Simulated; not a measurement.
cyanogen (C2N2), singlet, at a GFN2-xTB geometry; SC-NEVPT2/STO-3G, CASSCF(4,5) run with an electronic-structure code.

Input for the program:
Input for the program:
```yaml
crystal:
  periodic: [false, false, false]
  atoms:
    - {symbol: N, position_ang: [-0.00000000, -0.00000000, -1.83510915]}
    - {symbol: C, position_ang: [-0.00000000, -0.00000000, -0.68909940]}
    - {symbol: C, position_ang: [0.00000000, 0.00000000, 0.68909940]}
    - {symbol: N, position_ang: [0.00000000, 0.00000000, 1.83510915]}
basis:
  gaussian:
    orbitals: STO-3G
magnetization: {spin_polarized: false}
correlation: {method: sc_nevpt2, electrons: all, active_space: {window: {electrons: 4, orbitals: 5}}}
```

### Question
Write the output that the program gives for this input, abridged.

### Answer

```
Functional definition: HF
276 factors; integrals over basis functions are off by at most 3.2e-5 eV
mean field evaluation 1: about -4953.0565 eV, gradient 4.5e1 eV
mean field evaluation 2: about -4953.0671 eV, gradient 4.5e1 eV
mean field evaluation 4: about -4958.3415 eV, gradient 2.7e0 eV
mean field evaluation 8: about -4958.3808 eV, gradient 4.2e-2 eV
mean field -4958.38084452 eV, -182.2171351250 hartree, gradient 2.0e-6 eV, S^2 0.000000; 0 other end points of the search recorded, 0 dependent functions left out; unrestricted orbitals would lower it
reference -4958.38084452 eV, -182.2171351250 hartree; 13, 13 occupied and 7, 7 virtual orbitals, 276 factors
state -4960.94216114 eV, -182.3112617746 hartree
state -4960.94216114 eV, -182.3112617746 hartree; corrected -4965.99926342 eV, -182.4971068556 hartree
Total energy: -4965.99926342 eV, -182.4971068556 hartree
```
